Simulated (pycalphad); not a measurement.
All values are pycalphad results on the COST 507 light-alloy database (1999) (1 atm), not direct measurements. No gas phase is included, though pure Mg would boil below 1600 K. The database dates from 1999; later assessments differ in places, in temperatures and in the compounds included. Kinetics are ignored, which matters at the lower temperatures.

Molar enthalpy of Cu-25.95Mg (at.%) in equilibrium (SER reference):

| T (K) | H (kJ/mol) | phases |
|---|---|---|
| 1600 | 42.12 | LIQUID |
| 1525 | 39.71 | LIQUID |
| 1450 | 37.30 | LIQUID |
| 1375 | 34.89 | LIQUID |
| 1300 | 32.49 | LIQUID |
| 1225 | 30.13 | LIQUID |
| 1150 | 27.80 | LIQUID |
| 1075 | 25.49 | LIQUID |
| 1050 | 24.73 | LIQUID |
| 1000 | 17.42 | LIQUID + LAVES_C15 |
| 975 | 10.82 | LAVES_C15 + FCC_A1 |
| 950 | 9.98 | LAVES_C15 + FCC_A1 |
| 925 | 9.15 | LAVES_C15 + FCC_A1 |
| 850 | 6.72 | LAVES_C15 + FCC_A1 |
| 775 | 4.39 | LAVES_C15 + FCC_A1 |
| 700 | 2.14 | LAVES_C15 + FCC_A1 |
| 625 | -0.03 | LAVES_C15 + FCC_A1 |
| 550 | -2.10 | LAVES_C15 + FCC_A1 |
| 475 | -4.10 | LAVES_C15 + FCC_A1 |
| 400 | -6.01 | LAVES_C15 + FCC_A1 |

Cooling from 1050 K to 975 K, across the freezing range, releases 13.9 kJ/mol, or 261 J/g. The slope is 30 J/(mol K) in the liquid and 34 J/(mol K) just below the solidus, where it includes any heat of precipitation. Liquidus 1048 K, solidus 999 K. Changes were sought between steps of 25 K, so a narrower field can be missed.

Database names, with the compositions (at.%) that they take in these runs: LAVES_C15: Cu 67-69 Mg 31-33. FCC_A1 is fcc.
